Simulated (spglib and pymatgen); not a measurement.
Ca2Zr(SiO3)4: monoclinic, a = 5.3277 Å, b = 13.7074 Å, c = 7.4258 Å, α = 90.00°, β = 108.94°, γ = 90.00°.

Problem. Compute d for (013) and (032) and their interplanar angle.

Solution. d(013) = 2.308 Å, d(032) = 2.784 Å, angle between normals 27.9°; both lie in the zone [-1 0 0].

Problem. Give the spacings of the planes (2 -1 0) and (1 1 -1) and the angle between them.

Solution. d(2 -1 0) = 2.478 Å, d(1 1 -1) = 4.631 Å, angle between normals 50.8°; both lie in the zone [123].

Problem. Compute d for (1 -1 1) and (102) and their interplanar angle.

Solution. d(1 -1 1) = 3.465 Å, d(102) = 2.523 Å, angle between normals 20.1°; both lie in the zone [-2 -1 1].

Structure: Materials Project mp-560339, relaxed with DFT. Worked out with spglib and pymatgen to 0.01 Å.
